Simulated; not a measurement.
# 1T-MgBrI monolayer in a perpendicular field

Wanted: the out-of-plane response of the 1T-MgBrI monolayer. A positive field points along +c.

Calculated with an electronic-structure code; plane-wave DFT, PBE-D3(BJ), built-in PAW (set soft_1); PAW set soft_1.

Report form: the programs' logs are mostly left out.

### Step 1. Set-up

The cell holds 3 atoms: 1 I, 1 Mg and 1 Br. Cell: a = 4.040 Å, b = 4.040 Å, c = 36.010 Å, α = 90.0°, β = 90.0°, γ = 120.0°. Vacuum lies along c.

Coordinates:

```cif
data_structure
_symmetry_space_group_name_H-M 'P 1'
_symmetry_Int_Tables_number 1
_cell_length_a 4.0400
_cell_length_b 4.0400
_cell_length_c 36.0096
_cell_angle_alpha 90.000
_cell_angle_beta 90.000
_cell_angle_gamma 120.000
_cell_volume 508.99
loop_
_atom_site_label
_atom_site_type_symbol
_atom_site_fract_x
_atom_site_fract_y
_atom_site_fract_z
_atom_site_occupancy
I1 I 0.66667 0.33333 0.46515 1
Mg2 Mg 0.00000 0.00000 0.50558 1
Br3 Br 0.33333 0.66667 0.53485 1
```

### Step 2. Relaxation

The starting cell is a guess, so the in-plane lattice and the atoms are relaxed first, with the slab cut off from its images along the normal.

Contents of input.yaml:

```yaml
crystal:
  lattice:
    - [4.04, 0.0, 0.0]
    - [-2.02, 3.4987426313, 0.0]
    - [0.0, 0.0, 36.0095589622]
  atoms:
    - { symbol: I, position: [0.6666666667, 0.3333333333, 0.4651542669] }
    - { symbol: Mg, position: [0.0, 0.0, 0.505581117] }
    - { symbol: Br, position: [0.3333333333, 0.6666666667, 0.5348457331] }
  periodic: [true, true, false]
kpoints:
  mp_grid: { grid: [12, 12, 1] }
hamiltonian:
  xc: pbe
  dispersion: d3bj
  pseudopotentials: { kind: paw, paw: { folder: soft_1 } }
scf:
  occupations: { method: fermi_dirac, width: 0.05 }
  convergence: { dr2_threshold: 1.0e-09 }
relax:
  f_tol: 0.004
  max_steps: 90
  cell: {}
output:
  write_potential: true
  write_density: true
  volumetric_format: npy
```

Command:

```
> dft run input.yaml --threads 2 --pin off --max-ram 3072MiB --backend cpu --events-out ev --progress --plain --runs-dir out
```

It took 76 s on 2 threads of Arm Neoverse V1, shared host; peak memory 0.68 GiB; 2.5 min of CPU time.

Relaxation path:

```tsv
step	energy less that of the first step (eV)	largest force component (eV/Å)	volume (Å³)
1	0.0000	2.2437	508.99
2	-0.5578	0.8681	512.24
3	-0.6520	0.1571	504.92
4	-0.6564	0.0211	502.56
5	-0.6574	0.0153	499.20
6	-0.6577	0.0008	497.31
7*	-0.6576	0.0008	497.31
```

Relaxation steps marked * repeat the geometry before them on a plane-wave basis chosen anew for their cell, so energy and pressure can jump there.

The run keeps the 6 symmetry operations that it works with, so distortions that break them were not tested.

```tsv
cell as run	before	after	change
a (Å)	4.040	3.993	-1.2 %
b (Å)	4.040	3.993	-1.2 %
```

The atoms that moved most (Å, along periodic axes as changes of fractional coordinates times the final cell, across vacuum about the mean position):

```tsv
atom	dx	dy	dz	length
Br3	0.000	0.000	0.358	0.358
I1	0.000	0.000	-0.320	0.320
Mg2	0.000	0.000	-0.039	0.039
```

The relaxed structure:

```
I Mg Br
1.0
     3.99338    0.00000    0.00000
    -1.99669    3.45837    0.00000
     0.00000    0.00000   36.00956
I Mg Br
1 1 1
Direct
  0.66667 0.33333 0.45627
  0.00000 0.00000 0.50451
  0.33333 0.66667 0.54480
```

Numbers from this step:

* gap on the k-mesh: 3.565 eV

The lattice constant a goes from 4.040 to 3.993 Å.

### Step 3. Single point, field 0

A sawtooth potential applies the field, turning back in the middle of the vacuum. With the dipole correction the typed value is the field outside the slab. The induced dipole is small, so the SCF threshold is tight.

The cell differs from the one that the last finished run ended in (c 36.010 → 21.188 Å).

Contents of input.yaml:

```yaml
crystal:
  lattice:
    - [3.9933817152, 0.0, 0.0]
    - [-1.9966908576, 3.4583700124, 0.0]
    - [0.0, 0.0, 21.1878031054]
  atoms:
    - { symbol: I, position: [0.6666666667, 0.3333333333, 0.4247726843] }
    - { symbol: Mg, position: [0.0, 0.0, 0.5067581332] }
    - { symbol: Br, position: [0.3333333333, 0.6666666667, 0.5752273157] }
kpoints:
  mp_grid: { grid: [12, 12, 1] }
  band_path:
    path: [[0, 0, 0], [0.5, 0, 0], [0.33333333, 0.33333333, 0], [0, 0, 0]]
    npoints: 16
hamiltonian:
  xc: pbe
  dispersion: d3bj
  pseudopotentials: { kind: paw, paw: { folder: soft_1 } }
scf:
  occupations: { method: fermi_dirac, width: 0.02585 }
  convergence: { dr2_threshold: 1.0e-10 }
efield:
  axis: 3
  dipole_correction: true
  ramp_position: 0.97
  ramp_width: 0.06
  amplitude: 0
output:
  dos: { projected: true, e_range: [-6, 5] }
  write_potential: true
  write_density: true
  volumetric_format: npy
  elf: true
```

The job ended after 15 s (2 threads; peak memory 0.51 GiB).

Numbers from this step:

```yaml
dipole_along_the_normal: -0.004474 e·Å
gap_along_the_path: 3.565 eV
smallest_direct_gap_along_the_path: 3.565 eV
step_between_the_vacuum_levels: 0.05862 eV
ionisation_energy_upper_face: 6.181 eV
electron_affinity_upper_face: 2.616 eV
ionisation_energy_lower_face: 6.122 eV
gap_the_smaller_of_path_and_mesh: 3.565 eV
```

Running mean over a fixed 2.5 Å (it still follows the layers) of the planar mean; the ramp of the sawtooth is left out. The electron's electrostatic potential energy less the Fermi level by z:

```tsv
z (Å)	electron's electrostatic potential energy less the Fermi level (eV)
3.0	4.33
3.5	4.33
4.0	4.33
4.5	4.33
5.0	4.33
5.5	4.32
6.0	4.29
6.5	4.14
7.0	3.46
7.5	1.62
8.0	-0.543
8.5	-2.61
9.0	-3.99
9.5	-5.55
10.0	-5.96
10.5	-5.58
11.0	-5.85
11.5	-6.29
12.0	-4.75
12.5	-2.64
13.0	-0.862
13.5	1.51
14.0	3.49
14.5	4.20
15.0	4.35
15.5	4.38
16.0	4.38
16.5	4.39
17.0	4.39
17.5	4.39
18.0	4.39
```

The density of states has structure finer than the step of the table below, so its rows give means over 0.25 eV, whole bins alone (the curve runs from -6 to 3.76 eV). Peaks (eV: height): -5.610: 5.96, -5.310: 10.2, -5.010: 6.69, -3.880: 13.8, -2.940: 18.0, 2.790: 6.95.

Density of states against energy, zero at the Fermi level of the run, which the smearing sets inside the gap; means over each step:

energy (eV), density of states (states/eV a cell) and a bar:
```
    -5.75        2.7 ###########
    -5.50        2.8 ###########
    -5.25        3.4 #############
    -5.00        3.3 #############
    -4.75        1.9 #######
    -4.50        1.9 #######
    -4.25        2.2 ########
    -4.00        5.0 ###################
    -3.75        4.4 #################
    -3.50        2.1 ########
    -3.25        2.0 ########
    -3.00        7.8 ##############################
    -2.75        2.9 ###########
    -2.50        2.3 #########
    -2.25        1.4 #####
    -2.00        1.1 ####
    -1.75        0.2 #
    -1.50        0.0 
    -1.25        0.0 
    -1.00        0.0 
    -0.75        0.0 
    -0.50        0.0 
    -0.25        0.0 
     0.00        0.0 
     0.25        0.0 
     0.50        0.0 
     0.75        0.0 
     1.00        0.0 
     1.25        0.0 
     1.50        0.0 
     1.75        0.0 
     2.00        0.6 ##
     2.25        1.3 #####
     2.50        1.8 #######
     2.75        3.4 #############
     3.00        0.9 ###
     3.25        0.0 
     3.50        0.5 ##
```

Projected DOS per atom over height of the atomic layer and energy from the Fermi level. Layers: I Mg Br from below.

Ten even steps from '0' (0.00 states/eV) to '9' (3.48 states/eV), each cell a mean:
```
000
000
140
010
000
000
000
000
000
000
000
000
100
300
701
903
204
309
004
304
214
113
```
Columns: height of the atomic layer (Å) from 9 to 12.2 (not evenly spaced); rows upwards: energy from the Fermi level (eV) from -5.96 to 3.76.

Electronic bands along the path, in eV, zero at the Fermi level of the run, which the smearing sets inside the gap:

```tsv
point	band 14	band 15	band 16	band 17	band 18	band 19	band 20	band 21
Γ	-3.39	-3.09	-1.80	-1.80	1.77	3.24	4.00	4.12
halfway	-3.68	-3.52	-2.93	-2.20	2.76	3.57	4.26	4.83
M	-3.95	-3.87	-3.00	-2.54	1.97	3.62	3.98	5.10
halfway	-4.44	-3.91	-3.08	-2.94	2.52	4.43	4.54	5.19
K	-4.77	-4.26	-3.33	-2.93	2.81	4.46	5.00	6.07
halfway	-4.11	-3.50	-2.95	-2.54	3.06	4.04	4.23	5.13
Γ	-3.39	-3.09	-1.80	-1.80	1.77	3.24	4.00	4.12
```

ELF in the ca plane at fractional y = 0.000, with atoms of Mg within 0.2 Å of it. It is the smooth field of the valence electrons, not physical close to the nuclei.

Ten even steps from '0' (0.00) to '9' (0.78), each cell a mean:
```
00000000000000011013341000000000000000000000
00000000000012234311210232100000000000000000
00000000000246788741014776431000000000000000
00000000002579999973137999853100000000000000
00000000013689999973138999974200000000000000
00000000013689999973137999864100000000000000
00000000001368899862126888642100000000000000
00000000000124566520002554210000000000000000
00000000000000122113430111000000000000000000
00000000000000001023132000000000000000000000
```
Columns run along c (16.0 Å, from fractional 0.16 to 0.92 of the cell), rows up along a (4.0 Å). Atoms in or near the plane, at fractional coordinates: Mg at (0.51, 0.00).

Valence density in the ca plane at fractional y = 0.000, with atoms of Mg within 0.2 Å of it. It is the smooth field of the valence electrons, not physical close to the nuclei.

Values in units of 1e0 e/Å³, 6 rows by 16 columns, each cell a mean:
```
0.0 0.0 0.0 0.0 0.0 0.0 0.0 0.1 2.9 3.8 0.1 0.0 0.0 0.0 0.0 0.0
0.0 0.0 0.0 0.0 0.0 0.0 0.1 0.2 0.1 0.1 0.1 0.0 0.0 0.0 0.0 0.0
0.0 0.0 0.0 0.0 0.0 0.0 0.2 0.3 0.1 0.1 0.3 0.1 0.0 0.0 0.0 0.0
0.0 0.0 0.0 0.0 0.0 0.0 0.2 0.3 0.1 0.1 0.2 0.1 0.0 0.0 0.0 0.0
0.0 0.0 0.0 0.0 0.0 0.0 0.1 0.1 0.2 0.2 0.1 0.0 0.0 0.0 0.0 0.0
0.0 0.0 0.0 0.0 0.0 0.0 0.0 0.1 5.4 7.0 0.0 0.0 0.0 0.0 0.0 0.0
```
Columns run along c (16.0 Å, from fractional 0.09 to 0.84 of the cell), rows up along a (4.0 Å). Atoms in or near the plane, at fractional coordinates: Mg at (0.51, 0.00).

Electrostatic potential energy in the ca plane at fractional y = 0.000, with atoms of Mg within 0.2 Å of it. With pseudopotentials it is smooth inside the atoms' cores, unlike the true potential.

Ten even steps from '0' (-17 eV) to '9' (3 eV), each cell a mean:
```
99999999999999999999873000047899999999999999
99999999999999999999875200368899999999999999
99999999999999999988877655678899999999999999
99999999999999999876678888877889999999999999
99999999999999999865567888877789999999999999
99999999999999999876568888877789999999999999
99999999999999999987777777778899999999999999
99999999999999999998876423578899999999999999
99999999999999999999874000157899999999999999
99999999999999999999862000037899999999999999
```
Columns run along c (16.0 Å, from fractional 0.09 to 0.84 of the cell; values clipped at the 3rd and 97th percentile), rows up along a (4.0 Å). Atoms in or near the plane, at fractional coordinates: Mg at (0.51, 0.00).

The gap is 3.57 eV, with the valence edge 6.18 eV and the conduction edge 2.62 eV under the upper vacuum level. Spin-orbit coupling, left out in this run, matters for the bands of elements this heavy.

### Step 4. Atoms held, field 0.1 V/Å

input.yaml, as its differences from that of step 3:

```diff
@@ -24,7 +24,6 @@
   dipole_correction: true
-  ramp_position: 0.97
-  ramp_width: 0.06
-  amplitude: 0
+  ramp_position: 0.9481
+  ramp_width: 0.0949
+  amplitude: 0.1
 output:
-  dos: { projected: true, e_range: [-6, 5] }
   write_potential: true
@@ -32,2 +31 @@
   volumetric_format: npy
-  elf: true
```

The job ended after 17 s (2 threads; peak memory 0.46 GiB; 32 s of CPU time).

The dipole is 0.0322 e·Å, 0.0367 e·Å from its value without field, and the gap 3.609 eV.

### Step 5. Single point, field -0.1 V/Å

input.yaml, as its differences from that of step 4:

```diff
@@ -26,3 +26,3 @@
   ramp_width: 0.0949
-  amplitude: 0.1
+  amplitude: -0.1
 output:
```

It took 15 s on 2 threads; peak memory 0.47 GiB.

The dipole is -0.0412 e·Å, -0.0367 e·Å from its value without field, and the gap 3.518 eV.

### Step 6. Response, atoms held

This step: plane-wave DFT, PBE-D3(BJ), built-in PAW (set soft_1); response to a field along the normal, atoms held; PAW set soft_1.

The dipoles give the slope, and the difference of two potentials shows where the field is screened.

This step gave:

| Item | Value |
| --- | --- |
| equivalent conductor thickness p/(ε₀AE) | 4.807 Å |
| distance between the outer atoms | 3.188 Å |

Table of dipole of the cell by applied field:

```tsv
applied field (V/Å)	dipole of the cell (e·Å)
-0.1000	-0.0412
0.0000	-0.00447
0.1000	0.0322
```

Local field over the applied field, running mean. From the potentials at -0.1 and 0.1 V/Å; running mean over 2.5 Å. The local field over applied field by z:

z (Å), local field over applied field and a bar from the least value:
```
      4.5      0.999 ##############################
      5.0      0.995 ##############################
      5.5      0.986 ##############################
      6.0      0.959 #############################
      6.5      0.895 ##########################
      7.0      0.772 ######################
      7.5      0.609 ################
      8.0      0.431 ##########
      8.5      0.268 ####
      9.0      0.165 
      9.5      0.154 
     10.0      0.185 #
     10.5      0.208 ##
     11.0      0.223 ##
     11.5      0.231 ###
     12.0      0.248 ###
     12.5      0.323 ######
     13.0      0.465 ###########
     13.5      0.631 #################
     14.0      0.787 ######################
     14.5      0.904 ###########################
     15.0      0.965 #############################
     15.5      0.988 ##############################
     16.0      0.996 ##############################
     16.5      0.999 ##############################
     17.0      1.000 ##############################
```

Electrons, planar mean, per unit field. Induced electron density against z:

```tsv
z (Å)	induced electron density (e/Å³ per V/Å)
4.12	2.0e-6
4.56	6.2e-6
5.00	1.8e-5
5.44	5.3e-5
5.89	1.5e-4
6.33	3.8e-4
6.77	9.0e-4
7.21	0.00195
7.65	0.00330
8.09	0.00319
8.53	0.00135
8.98	7.7e-4
9.42	-1.7e-4
9.86	-0.00175
10.30	-0.00208
10.89	7.5e-4
11.33	0.00202
11.77	3.1e-4
12.21	-7.2e-4
12.65	-0.00187
13.10	-0.00351
13.54	-0.00269
13.98	-0.00134
14.42	-5.6e-4
14.86	-2.2e-4
15.30	-7.8e-5
15.74	-2.7e-5
16.19	-8.7e-6
16.63	-2.8e-6
17.07	-9.0e-7
```

The smaller of the gaps on the path and on the k-mesh, counted as 0 under 0.03 eV; in a wide-gap layer a fall can come from a state in the tilted vacuum. Table of gap by applied field:

```tsv
applied field (V/Å)	gap (eV)
-0.1000	3.52
0.0000	3.57
0.1000	3.61
```

By hand: between -0.1 and 0.1 V/Å the dipole changes by 0.07338 e·Å, a slope of 0.3669 e·Å²/V. A perfect conductor of thickness t has p = ε₀AEt, so t = 180.95 × 0.3669 / 13.811 = 4.81 Å (e/ε₀ = 180.95 V·Å, A in Å²).

The induced dipole is that of a conductor 4.81 Å thick.

### Step 7. What came out

- gap without field: 3.57 eV
- ionisation energy, upper face: 6.18 eV
- electron affinity, upper face: 2.62 eV
- step between the vacuum levels: 0.0586 eV
- equivalent conductor thickness, atoms held: 4.81 Å

What this shows: The induced dipole equals that of a perfect conductor 4.81 Å thick, while the outer atoms lie 3.19 Å apart; an out-of-plane ε follows only once a thickness t is chosen, by 1 − 1/ε = 4.81 Å / t. The two faces differ: the vacuum level above lies 0.06 eV higher than the one below. The gap goes from 3.57 eV to 3.52 eV at -0.1 V/Å. Semilocal functionals give gaps that are too small, and excitons are not included. Spin-orbit coupling is left out, which matters for the bands of elements this heavy.

[Logs are printed without paths, hosts, clocks, repeated set-up lines and the standing remarks that a program may print on its own settings, such as how far it seeks lower states.]

[Hosts, paths, dates, database ids (printed as entryN), source tags and the programs' standing remarks are cut or masked in the printed files.]

[Maps of the electrostatic potential energy from the program leave out the sawtooth potential of an applied field or a dipole correction, so their vacuum need not be flat; planar profiles and work functions include it.]

[The density of states shown here was stored with 400 of the rows of the run's finer table, so its peaks can read low, often by over a quarter, or be missed, and its means over a window can be off by a tenth or more.]
